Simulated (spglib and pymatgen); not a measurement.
```cif
data_Cs4Ge6O18Ti2
_chemical_formula_sum 'Cs4 Ti2 Ge6 O18'
_space_group_name_H-M_alt 'P 1'
_space_group_IT_number 1
_cell_length_a 7.31774
_cell_length_b 7.31774
_cell_length_c 10.54542
_cell_angle_alpha 90.000
_cell_angle_beta 90.000
_cell_angle_gamma 120.000
loop_
_space_group_symop_operation_xyz
  'x, y, z'
loop_
_atom_site_label
_atom_site_type_symbol
_atom_site_fract_x
_atom_site_fract_y
_atom_site_fract_z
_atom_site_occupancy
Cs1 Cs 0.66667 0.33333 0.94130 1
Cs2 Cs 0.33333 0.66667 0.05870 1
Cs3 Cs 0.33333 0.66667 0.44130 1
Cs4 Cs 0.66667 0.33333 0.55870 1
Ti1 Ti 0.00000 0.00000 0.00000 1
Ti2 Ti 0.00000 0.00000 0.50000 1
Ge1 Ge 0.85760 0.63040 0.25000 1
Ge2 Ge 0.14240 0.36960 0.75000 1
Ge3 Ge 0.22720 0.85760 0.75000 1
Ge4 Ge 0.77280 0.14240 0.25000 1
Ge5 Ge 0.36960 0.22720 0.25000 1
Ge6 Ge 0.63040 0.77280 0.75000 1
O1 O 0.20076 0.96198 0.89265 1
O2 O 0.79924 0.03802 0.10735 1
O3 O 0.23878 0.20076 0.39265 1
O4 O 0.76122 0.79924 0.60735 1
O5 O 0.03802 0.23878 0.89265 1
O6 O 0.96198 0.76122 0.10735 1
O7 O 0.79924 0.03802 0.39265 1
O8 O 0.20076 0.96198 0.60735 1
O9 O 0.76122 0.79924 0.89265 1
O10 O 0.23878 0.20076 0.10735 1
O11 O 0.96198 0.76122 0.39265 1
O12 O 0.03802 0.23878 0.60735 1
O13 O 0.07064 0.57475 0.75000 1
O14 O 0.92936 0.42525 0.25000 1
O15 O 0.49589 0.07064 0.25000 1
O16 O 0.50411 0.92936 0.75000 1
O17 O 0.42525 0.49589 0.75000 1
O18 O 0.57475 0.50411 0.25000 1
```

Task: Determine the space group and list the independent atoms.

Result: Hexagonal, point group 6/m, Pearson symbol hP30; the primitive cell holds 30 atoms. Sites, in one of the equivalent choices of origin:

Space group P6₃/m (No. 176); a = b = 7.318 Å, c = 10.545 Å, α = β = 90.00°, γ = 120.00°

```tsv
atom	site	symmetry	x	y	z
Cs	4f	3..	0.3333	0.6667	0.0587
Ti	2b	-3..	0.0000	0.0000	0.0000
Ge	6h	m..	0.3696	0.2272	0.2500
O	12i	1	0.2388	0.2008	0.1073
O	6h	m..	0.4959	0.0706	0.2500
```

Coordinates from mp-16805 of the Materials Project (computed, not measured). Worked out with spglib and pymatgen to 0.01 Å.
